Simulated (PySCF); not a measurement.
Gas-phase reaction: SiF3 + 2 H ⇌ SiH2F + 2 F

Method: PySCF energies plus ideal-gas RRHO corrections (1 bar). † marks an energy on the PBE0/def2-TZVP geometry and frequencies; other levels use their own. MP2 and CCSD(T) freeze the core. Open shells (unrestricted): SiF3 (multiplicity 2), H (multiplicity 2), SiH2F (multiplicity 2), F (multiplicity 2, electronic degeneracy 6). Spin-orbit splitting is ignored; it lowers the true energy and changes the entropy of F. SiH2F: computed as isolated molecules; such fragments, hydroxides, amides, oligomers or adducts are transient or little studied in the gas. MP2 isn't extrapolated to the basis-set limit; its ΔH°(298 K) is 530.2 kJ in def2-SVP and 597.5 kJ in def2-TZVPP. CCSD(T) isn't extrapolated to the basis-set limit; its ΔH°(298 K) is 445.0 kJ in def2-SVP and 509.8 kJ in def2-TZVPP. The harmonic model lacks anharmonicity and excited electronic states, which grow with temperature; levels with a mode under 35 cm⁻¹ are left out.

ΔH° and ΔS° at 298 K: CCSD(T)/def2-TZVPP† 510 kJ, 59 J/K; HF/def2-TZVP† 373 kJ, 59 J/K; MP2/def2-SVP† 530 kJ, 59 J/K; PBE/def2-TZVP† 560 kJ, 59 J/K; PBE0/def2-TZVP 517 kJ, 59 J/K; ωB97X-V/def2-TZVP† 519 kJ, 59 J/K.

Q: With the heat capacities included, give log10 K (1 bar) at 1200, 1400, 1600, 1800, 2000 K from CCSD(T)/def2-TZVPP†, HF/def2-TZVP†, MP2/def2-SVP†, PBE/def2-TZVP†, PBE0/def2-TZVP, ωB97X-V/def2-TZVP†.

A: 
| T (K) | CCSD(T)/def2-TZVPP† | HF/def2-TZVP† | MP2/def2-SVP† | PBE/def2-TZVP† | PBE0/def2-TZVP | ωB97X-V/def2-TZVP† |
|---|---|---|---|---|---|---|
| 1200 | -19.6 | -13.7 | -20.5 | -21.8 | -19.9 | -20.0 |
| 1400 | -16.5 | -11.4 | -17.3 | -18.4 | -16.8 | -16.8 |
| 1600 | -14.2 | -9.7 | -14.9 | -15.8 | -14.4 | -14.5 |
| 1800 | -12.4 | -8.4 | -13.0 | -13.8 | -12.6 | -12.6 |
| 2000 | -10.9 | -7.4 | -11.5 | -12.3 | -11.1 | -11.2 |
